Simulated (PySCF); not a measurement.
Gas-phase reaction: C4H10 (isobutane) = 2 C2H5

Computed with PySCF and rigid-rotor harmonic-oscillator thermochemistry at 1 bar. Table values come from the NASA 1993 polynomials. † marks an energy on the PBE0/def2-TZVP geometry and frequencies. Open shells (unrestricted): C2H5 (multiplicity 2); the rest are closed-shell singlets. The table's entry may be an old estimate for C2H5 (not checked at source).

M06-2X/def2-TZVP† gives ΔH°(298 K) = 372.8 kJ.

Problem. What does BLYP/def2-TZVP† give, and where does the table lie?

Solution. BLYP/def2-TZVP†: 321.3 kJ. Table: 372.3 kJ.
